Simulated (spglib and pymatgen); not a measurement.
A powder of Pr(NiBi)2 is tetragonal.

Simulated powder pattern, Ag Kα, λ = 0.560885 Å (kinematic, ideal powder, no thermal factors, no anomalous dispersion; the 18 strongest lines at most, above 1 %, up to 2θ = 30°):

| 2θ (°) | I/Imax (%) |
|---|---|
| 9.33 | 21 |
| 10.26 | 53 |
| 11.60 | 100 |
| 11.62 | 62 |
| 13.85 | 89 |
| 15.85 | 47 |
| 16.72 | 20 |
| 17.06 | 21 |
| 18.11 | 38 |
| 19.63 | 34 |
| 21.16 | 17 |
| 22.04 | 20 |
| 22.20 | 15 |
| 22.86 | 31 |
| 25.34 | 25 |
| 26.84 | 12 |
| 28.72 | 18 |
| 29.02 | 13 |

### Question
Index the lines and give the lattice centring and cell parameters.

### Answer
Centring P, a = 4.6520 Å, b = 4.6520 Å, c = 10.3494 Å, α = 90.00°, β = 90.00°, γ = 90.00°. Lines: 9.33° (003), 10.26° (111), 11.60° (112), 11.62° (103), 13.85° (200), 15.85° (114), 16.72° (203), 17.06° (105), 18.11° (213), 19.63° (220), 21.16° (116), 22.04° (215), 22.20° (311), 22.86° (312), 25.34° (314), 26.84° (323), 28.72° (208), 29.02° (316). The structure behind the pattern has space group P4/nmm, origin choice 1 (No. 129); the lines alone need not fix it.

Coordinates from mp-1080179 of the Materials Project (computed, not measured). (spglib and pymatgen; tolerance 0.01 Å.)
